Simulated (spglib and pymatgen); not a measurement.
An unreduced description of a crystal follows.

```cif
data_Mg8Tb4
_chemical_formula_sum 'Mg8 Tb4'
_space_group_name_H-M_alt 'P 1'
_space_group_IT_number 1
_cell_length_a 6.05058
_cell_length_b 6.05058
_cell_length_c 9.79715
_cell_angle_alpha 90.000
_cell_angle_beta 90.000
_cell_angle_gamma 60.000
loop_
_space_group_symop_operation_xyz
  'x, y, z'
loop_
_atom_site_label
_atom_site_type_symbol
_atom_site_fract_x
_atom_site_fract_y
_atom_site_fract_z
_atom_site_occupancy
Mg1 Mg 0.97346 0.35133 0.59514 1
Mg2 Mg 0.28900 0.69356 0.09514 1
Mg3 Mg 0.46012 0.35133 0.59514 1
Mg4 Mg 0.80235 0.69356 0.09514 1
Mg5 Mg 0.46012 0.86467 0.59514 1
Mg6 Mg 0.63123 0.52244 0.34514 1
Mg7 Mg 0.63123 0.52244 0.84514 1
Mg8 Mg 0.80235 0.18021 0.09514 1
Tb1 Tb 0.96457 0.85578 0.78056 1
Tb2 Tb 0.96457 0.85578 0.40972 1
Tb3 Tb 0.29790 0.18911 0.28056 1
Tb4 Tb 0.29790 0.18911 0.90972 1
```

Question: Find the space group, the conventional cell and the occupied Wyckoff positions.

Answer: Hexagonal, point group 6/mmm, Pearson symbol hP12; the primitive cell holds 12 atoms. Sites, in one of the equivalent choices of origin:

Space group P6₃/mmc (No. 194); a = b = 6.0506 Å, c = 9.7972 Å, α = β = 90.00°, γ = 120.00°

```json
[
 {"atom": "Tb", "site": "4f", "symmetry": "3m.", "x": "0.3333", "y": "0.6667", "z": "0.0646"},
 {"atom": "Mg", "site": "2a", "symmetry": "-3m.", "x": "0.0000", "y": "0.0000", "z": "0.0000"},
 {"atom": "Mg", "site": "6h", "symmetry": "mm2", "x": "0.3422", "y": "0.1711", "z": "0.2500"}
]
```

Coordinates from mp-11497 of the Materials Project (computed, not measured). Analysis: spglib and pymatgen, 0.01 Å.
